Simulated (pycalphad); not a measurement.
Source of the numbers: pycalphad with the COST 507 light-alloy database (1999); pressure 1 atm. The data set is of 1999 and partly superseded. Kinetics are ignored, which matters at the lower temperatures.

**Al-0.6131Li-5.684Cu (wt.%): equilibrium cooling sequence**

```csv
T (°C),phases above,phases below
645.9,liquid,fcc + liquid
534.1,fcc + liquid,ALCU_THETA + fcc
521.7,ALCU_THETA + fcc,ALCULI_TB + ALCU_THETA + fcc
515.0,ALCULI_TB + ALCU_THETA + fcc,ALCULI_TB + fcc
368.7,ALCULI_TB + fcc,ALCULI_T1 + ALCULI_TB + fcc
```

Changes were sought between steps of 20 K, so a narrower field can be missed.

Database names, with the compositions (at.%) that they take in these runs: ALCU_THETA: Al 68 Cu 32; ALCULI_TB: Al 60 Cu 32 Li 8; ALCULI_T1: Al 50 Li 25 Cu 25.
